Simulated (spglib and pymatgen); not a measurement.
```cif
data_O20Sr8Ti6
_chemical_formula_sum 'Sr8 Ti6 O20'
_space_group_name_H-M_alt 'I4/mmm'
_space_group_IT_number 139
_space_group_name_Hall '-I 4 2'
_cell_length_a 3.91069
_cell_length_b 3.91069
_cell_length_c 28.18324
_cell_angle_alpha 90.000
_cell_angle_beta 90.000
_cell_angle_gamma 90.000
loop_
_atom_site_label
_atom_site_type_symbol
_atom_site_symmetry_multiplicity
_atom_site_Wyckoff_symbol
_atom_site_fract_x
_atom_site_fract_y
_atom_site_fract_z
_atom_site_occupancy
Sr1 Sr 4 e 0.00000 0.00000 0.43150 1
Sr2 Sr 4 e 0.00000 0.00000 0.29760 1
Ti1 Ti 2 a 0.00000 0.00000 0.00000 1
Ti2 Ti 4 e 0.00000 0.00000 0.14010 1
O1 O 8 g 0.00000 0.50000 0.13890 1
O2 O 4 e 0.00000 0.00000 0.20940 1
O3 O 4 c 0.00000 0.50000 0.00000 1
O4 O 4 e 0.00000 0.00000 0.06950 1
```

### Question
How many optical modes are there at Γ, of which symmetry, and which show in IR and Raman spectra?

### Answer
Point group 4/mmm, 17 atoms in the primitive cell, 51 modes. Γ = 6A1g + B1g + 7Eg + 8A2u + 2B2u + 10Eu. Acoustic: A2u + Eu. IR active: 7A2u + 9Eu. Raman active: 6A1g + B1g + 7Eg. Silent: 2B2u. (Labels as in phonopy's character tables, standard setting.)

The structure is the DFT-relaxed one (GGA, GGA+U or r2SCAN) of Materials Project entry mp-31213. By spglib and pymatgen, symprec 0.01 Å.
